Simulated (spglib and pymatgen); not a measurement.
**La₃InNiS₇ in P6₃**

Space group P6₃ (No. 173); a = 10.1743 Å, b = 10.1743 Å, c = 6.3298 Å, α = 90.00°, β = 90.00°, γ = 120.00°

| atom | site | symmetry | x | y | z |
|---|---|---|---|---|---|
| La | 6c | 1 | 0.2238 | 0.3709 | 0.3076 |
| In | 2b | 3.. | 0.6667 | 0.3333 | 0.3792 |
| Ni | 2a | 3.. | 0.0000 | 0.0000 | 0.4955 |
| S | 6c | 1 | 0.2172 | 0.0885 | 0.2283 |
| S | 6c | 1 | 0.0812 | 0.5113 | 0.0471 |
| S | 2b | 3.. | 0.3333 | 0.6667 | 0.4962 |

What layers does a cut along (001) meet, and what is the surface unit cell?

Surface mesh 10.174 Å × 10.174 Å, angle 120.0°, area 89.65 Å². The stacking repeats (up to a lateral shift) every 6.330 Å. Layers (atoms within 0.1 Å grouped), per mesh:

| layer | height (Å) | atoms | gap to next (Å) |
|---|---|---|---|
| 1 | 0.00 | S3 | 0.50 |
| 2 | 0.50 | La3 | 0.45 |
| 3 | 0.96 | In | 0.74 |
| 4 | 1.69 | Ni S | 0.32 |
| 5 | 2.02 | S3 | 1.15 |
| 6 | 3.16 | S3 | 0.50 |
| 7 | 3.67 | La3 | 0.45 |
| 8 | 4.12 | In | 0.74 |
| 9 | 4.86 | Ni S | 0.32 |
| 10 | 5.18 | S3 | 1.15 |

Coordinates from mp-1191485 of the Materials Project (computed, not measured). Worked out with spglib and pymatgen to 0.01 Å.
